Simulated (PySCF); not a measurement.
Exercise with solution: oscillator strength and radiative lifetime

B(AsH2)(H)(OMe) (CH6AsBO), SMILES COB[AsH2].

Geometry optimised at B3LYP-D3(BJ)/def2-SVP. This is a generated structure with no PubChem entry under its InChIKey; it may be hypothetical. The values are those of a single conformer.

TDDFT-PBE/def2-SVPD (PySCF) puts the first singlet state with f over 0.02 at 4.78 eV (vertical), with the transition dipole (0.207, 0.138, -0.603) in atomic units.

Find the oscillator strength, the wavelength and the radiative lifetime that this transition would have in vacuum if emission retraced absorption.


|μ|² = 0.4255 au, so |μ| = 1.66 D. ΔE = 4.78/27.211 = 0.1757 hartree. f = (2/3) ΔE |μ|² = 0.050 (the program prints 0.050).
λ = 1239.84/4.78 = 259 nm; ν = 38553 cm⁻¹.
Einstein's coefficient A = 0.6670 ν² f s⁻¹ (ν in cm⁻¹) = 4.9e7 s⁻¹, so τ = 1/A = 20 ns. This state is S1. The figure is the radiative limit of this one transition; relaxation, internal conversion, crossing to triplets and a medium change what is measured.
